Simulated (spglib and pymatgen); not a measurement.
**LuB$_{2}$Ru: one structure**

```cif
data_B8Lu4Ru4
_chemical_formula_sum 'Lu4 B8 Ru4'
_space_group_name_H-M_alt 'Pnma'
_space_group_IT_number 62
_space_group_name_Hall '-P 2ac 2n'
_cell_length_a 5.79219
_cell_length_b 5.23438
_cell_length_c 6.26149
_cell_angle_alpha 90.000
_cell_angle_beta 90.000
_cell_angle_gamma 90.000
loop_
_atom_site_label
_atom_site_type_symbol
_atom_site_symmetry_multiplicity
_atom_site_Wyckoff_symbol
_atom_site_fract_x
_atom_site_fract_y
_atom_site_fract_z
_atom_site_occupancy
Lu1 Lu 4 c 0.01051 0.25000 0.16618 1
B1 B 8 d 0.13580 0.58318 0.46388 1
Ru1 Ru 4 c 0.18062 0.25000 0.68113 1
```

Q: Compute the powder pattern for Mo Kα radiation (λ = 0.71073 Å).

A: Simulated powder pattern, Mo Kα, λ = 0.71073 Å (kinematic, ideal powder, no thermal factors, no anomalous dispersion; the 30 strongest lines at most, above 1 %, up to 2θ = 45°):

```json
[
 {"2θ (°)": "9.59", "I/Imax (%)": "15", "hkl": "(101)"},
 {"2θ (°)": "10.15", "I/Imax (%)": "12", "hkl": "(011)"},
 {"2θ (°)": "13.04", "I/Imax (%)": "22", "hkl": "(002)"},
 {"2θ (°)": "14.10", "I/Imax (%)": "10", "hkl": "(200)"},
 {"2θ (°)": "14.83", "I/Imax (%)": "9.7", "hkl": "(102)"},
 {"2θ (°)": "15.61", "I/Imax (%)": "54", "hkl": "(020)"},
 {"2θ (°)": "16.12", "I/Imax (%)": "12", "hkl": "(210)"},
 {"2θ (°)": "16.77", "I/Imax (%)": "87", "hkl": "(112)"},
 {"2θ (°)": "17.40", "I/Imax (%)": "100", "hkl": "(211)"},
 {"2θ (°)": "18.35", "I/Imax (%)": "11", "hkl": "(121)"},
 {"2θ (°)": "20.39", "I/Imax (%)": "19", "hkl": "(022)"},
 {"2θ (°)": "20.85", "I/Imax (%)": "14", "hkl": "(103)"},
 {"2θ (°)": "21.09", "I/Imax (%)": "8.4", "hkl": "(220)"},
 {"2θ (°)": "21.59", "I/Imax (%)": "8.5", "hkl": "(122)"},
 {"2θ (°)": "22.21", "I/Imax (%)": "11", "hkl": "(301)"},
 {"2θ (°)": "22.29", "I/Imax (%)": "7.4", "hkl": "(113)"},
 {"2θ (°)": "26.15", "I/Imax (%)": "13", "hkl": "(123)"},
 {"2θ (°)": "27.26", "I/Imax (%)": "9.7", "hkl": "(321)"},
 {"2θ (°)": "27.90", "I/Imax (%)": "20", "hkl": "(132)"},
 {"2θ (°)": "28.30", "I/Imax (%)": "25", "hkl": "(231)"},
 {"2θ (°)": "28.34", "I/Imax (%)": "21", "hkl": "(114)"},
 {"2θ (°)": "29.04", "I/Imax (%)": "18", "hkl": "(303)"},
 {"2θ (°)": "30.24", "I/Imax (%)": "13", "hkl": "(411)"},
 {"2θ (°)": "31.51", "I/Imax (%)": "11", "hkl": "(040)+(124)"},
 {"2θ (°)": "33.13", "I/Imax (%)": "26", "hkl": "(323)"},
 {"2θ (°)": "36.25", "I/Imax (%)": "11", "hkl": "(134)"},
 {"2θ (°)": "36.91", "I/Imax (%)": "8.9", "hkl": "(215)"},
 {"2θ (°)": "39.03", "I/Imax (%)": "8.9", "hkl": "(512)"},
 {"2θ (°)": "42.86", "I/Imax (%)": "6.7", "hkl": "(251)"},
 {"2θ (°)": "43.38", "I/Imax (%)": "11", "hkl": "(343)"}
]
```

The structure is the DFT-relaxed one (GGA, GGA+U or r2SCAN) of Materials Project entry mp-29239. Analysis: spglib and pymatgen, 0.01 Å.
